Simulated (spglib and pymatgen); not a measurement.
## TaSe$_{2}$: one structure

An unreduced description of a crystal follows.

```yaml
crystal:
  lattice:
    - [-1.73590, 3.00668, 0.00000]
    - [-1.73590, -3.00668, 0.00000]
    - [0.00000, 4.00890, 6.73927]
  atoms:
    - { symbol: Se, position: [0.98354, 0.15381, 0.21648] }
    - { symbol: Se, position: [0.31298, 0.82437, 0.72232] }
    - { symbol: Ta, position: [0.81508, 0.32227, 0.96917] }
```

Q: Reduce this cell to its standard setting and name the space group.

A: Trigonal, point group 3m, Pearson symbol hR3; the primitive cell holds 3 atoms. Sites, in one of the equivalent choices of origin:

Space group R3m, hexagonal axes (No. 160); a = 3.472 Å, b = 3.472 Å, c = 20.218 Å, α = 90.00°, β = 90.00°, γ = 120.00°

```
atom  site  symmetry       x       y       z
----  ----  --------  ------  ------  ------
Ta      3a        3m  0.0000  0.0000  0.9999
Se      3a        3m  0.0000  0.0000  0.7489
Se      3a        3m  0.0000  0.0000  0.5842
```

Coordinates from mp-7834 of the Materials Project (computed, not measured). (spglib and pymatgen; tolerance 0.01 Å.)
